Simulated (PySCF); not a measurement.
Gas-phase reaction: 2 C3H8 + 5 CH3OH + CO ⇌ 6 C2H5OH

Computed with PySCF (xtb for GFN2) and rigid-rotor harmonic-oscillator thermochemistry at 1 bar. Table values come from the NASA 1993 polynomials. † marks an energy on the PBE0/def2-TZVP geometry and frequencies; other levels use their own. All species are closed-shell singlets.

Levels: a) HF/def2-TZVP†; b) PBE/def2-SVP; c) ωB97M-V/def2-TZVP†; d) LDA/def2-TZVP†; e) GFN2-xTB.

**Question.** Order the levels by the distance of their ΔH°(298 K) from the table for this reaction, closest first.

**Answer.** c (+2 kJ), b (-47 kJ), a (+80 kJ), d (-133 kJ), e (-193 kJ)

The table gives -85 kJ. The order holds for this reaction alone, and for the 1993 entries, some of which have been revised since.
